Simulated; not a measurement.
Unnamed-code run on Zr (Im-3m, 1 atom in the cell): self-consistent single point.

Computed with LDA (PW92), default PAW files made with PBE (plane waves; the unnamed code).

```xyz
1
Lattice="-1.7998 1.7998 1.7998 1.7998 -1.7998 1.7998 1.7998 1.7998 -1.7998" Properties=species:S:1:pos:R:3 pbc="T T T"
Zr     0.0000     0.0000     0.0000
```

Reference input (self-consistent single point, DFT, LDA (PW92), plane waves, default PAW files made with PBE): basis.ecutwfc = 30.9 Ry; kpoints.mp_grid.grid = 13 13 13; hamiltonian.xc = lda; hamiltonian.pseudopotentials = {kind: paw} (the program's default PAW files); scf.occupations.method = fermi_dirac; scf.occupations.width = 0.0073 Ry. This run's input differs from it in these lines:

Input for the unnamed code:
```diff
@@ -11,3 +11,3 @@
   mp_grid:
-    grid: [13, 13, 13]
+    grid: [21, 21, 21]
 hamiltonian:
@@ -18,4 +18,4 @@
   occupations:
-    method: fermi_dirac
-    width: 0.0073 Ry
+    method: gaussian
+    width: 0.0147 Ry
 output:
```

Output (repeated stretches shortened):

```
SCF iter   1: F=—  HF=-4077.374993 eV  |F-HF|=—  |Δ(HF+E_count)|=         —  Δρ=5.52e-3  dr2=4.26e-3  ethr=1.77e-3  ⟨swp⟩=4.9  Hψ=15995  notcnv=0
all-band conjugate gradients solve this SCF's bands
preconditioner: auto → none
SCF iter   2: F=—  HF=-4077.373950 eV  |F-HF|=—  |Δ(HF+E_count)|=   1.04e-3  Δρ=2.50e-3  dr2=5.44e-4  ethr=3.55e-5  ⟨swp⟩=1.0  Hψ=5156  notcnv=0
SCF iter   3: F=—  HF=-4077.374006 eV  |F-HF|=—  |Δ(HF+E_count)|=   5.61e-5  Δρ=5.82e-4  dr2=3.24e-5  ethr=4.53e-6  ⟨swp⟩=1.0  Hψ=2857  notcnv=0
SCF iter   4: F=—  HF=-4077.374010 eV  |F-HF|=—  |Δ(HF+E_count)|=   3.83e-6  Δρ=2.46e-5  dr2=5.92e-8  ethr=2.70e-7  ⟨swp⟩=1.0  Hψ=2857  notcnv=0
iter 5 did not close the SCF: its close was put off for the readings that it lacked (scf_convergence_deferred on its scf_iter line)
SCF iter   5: F=-4077.374010 eV  HF=-4077.374010 eV  |F-HF|=1.45e-9  |Δ(HF+E_count)|=   2.74e-8  Δρ=6.13e-6  dr2=3.60e-9  ethr=4.93e-10  ⟨swp⟩=2.0  Hψ=4612  notcnv=0
SCF iter   6: F=-4077.374010 eV  HF=-4077.374010 eV  |F-HF|=1.46e-10  |Δ(HF+E_count)|=  9.69e-10  Δρ=2.01e-6  dr2=3.77e-10  ethr=3.00e-11  ⟨swp⟩=2.0  Hψ=8284  notcnv=0
SCF 1 converged in 6 iterations: F = -4077.374010 eV  dr2 = 3.77e-10
Free energy (F): -4077.374010 eV
Internal energy: -4077.336548 eV  (E = F + TS)
E sigma→0 (E₀):  -4077.355279 eV
Entropy (-TS):   -0.037462 eV (-37.462 meV/atom)
Fermi energy:    13.416457 eV
--- Forces (eV/Å), atoms counted from 1 ---
  atom   1  Zr    -0.00000000    -0.00000000     0.00000000
--- Stress (GPa, compression-positive) ---
       -8.276118      -0.000000      -0.000000
       -0.000000      -8.276118      -0.000000
       -0.000000      -0.000000      -8.276118
  P = ⅓ Tr σ = -8.2761 GPa (-82.761 kbar)
  The stress holds the Pulay correction. Without it, at fixed plane waves, as pw.x and ABINIT print it: P = -8.2886 GPa
```

The run converged in 6 iterations. Against the reference run the free energy goes up by 12.0 meV/atom and the pressure goes from -8.15 to -8.28 GPa.

The starting cell comes from a database of computed structures (which also holds hypothetical and non-ambient phases and stackings), without a prior relaxation at this level. Its lattice was rescaled by up to half a per cent. With a pressure of about -8 GPa the cell is away from its equilibrium volume at this level. The unnamed code's pressure includes its estimate of the finite-basis (Pulay) stress.
